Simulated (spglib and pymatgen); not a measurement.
K$_{3}$NiO$_{2}$ structure problem

A powder of K$_{3}$NiO$_{2}$ is tetragonal.

Simulated powder pattern, Cu Kα, λ = 1.54184 Å (kinematic, ideal powder, no thermal factors, no anomalous dispersion; the 18 strongest lines at most, above 1 %, up to 2θ = 90°):

```csv
2θ (°),I/Imax (%)
19.23,11
20.55,3.0
24.16,6.8
25.30,4.8
29.22,48
32.81,100
41.79,30
51.95,7.8
54.12,38
55.77,2.2
60.58,8.0
60.71,10
68.66,8.0
68.78,11
70.63,9.6
83.83,5.8
85.57,10
85.80,4.9
```

### Question
Assign Miller indices and find the cell.

### Answer
Centring P, a = 6.113 Å, b = 6.113 Å, c = 7.041 Å, α = 90.00°, β = 90.00°, γ = 90.00°. Lines: 19.23° (101), 20.55° (110), 24.16° (111), 25.30° (002), 29.22° (200), 32.81° (112), 41.79° (220), 51.95° (004), 54.12° (312), 55.77° (321), 60.58° (400), 60.71° (204), 68.66° (420), 68.78° (224), 70.63° (332), 83.83° (404), 85.57° (512), 85.80° (116). The structure behind the pattern has space group P4₂/mnm (No. 136); the lines alone need not fix it.

Coordinates from mp-1102898 of the Materials Project (computed, not measured). By spglib and pymatgen, symprec 0.01 Å.
